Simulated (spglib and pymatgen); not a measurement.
```
CELL_PARAMETERS angstrom
     -5.28844     5.28844     2.62514
      5.28844    -5.28844     2.62514
      5.28844     5.28844    -2.62514
ATOMIC_POSITIONS crystal
  Ti 0.57562 0.71659 0.29221
  Ti 0.42438 0.28341 0.70779
  Ti 0.71659 0.42438 0.14097
  Ti 0.28341 0.57562 0.85903
  Ti 0.92438 0.21659 0.14097
  Ti 0.07562 0.78341 0.85903
  Ti 0.78341 0.92438 0.70779
  Ti 0.21659 0.07562 0.29221
  Ti 0.25000 0.25000 0.00000
  Ti 0.75000 0.75000 0.00000
  Ti 0.25000 0.75000 0.50000
  Ti 0.75000 0.25000 0.50000
  Sb 0.83724 0.66276 0.50000
  Sb 0.16276 0.33724 0.50000
  Sb 0.66276 0.16276 0.82552
  Sb 0.33724 0.83724 0.17448
```

Q: Give the reciprocal lattice vectors (with 2π) and the volume of the Brillouin zone.

A: rows in 1/Å:
```
0.0000  0.5940  1.1967
0.5940  0.0000  1.1967
0.5940  0.5940  0.0000
```

Zone volume 0.8446 Å⁻³.

Q: Reduce the Γ-centred 7×7×7 Monkhorst–Pack mesh by symmetry and time reversal: how many points are left?

A: 40 of 343.

Coordinates from mp-569837 of the Materials Project (computed, not measured). By spglib and pymatgen, symprec 0.01 Å.
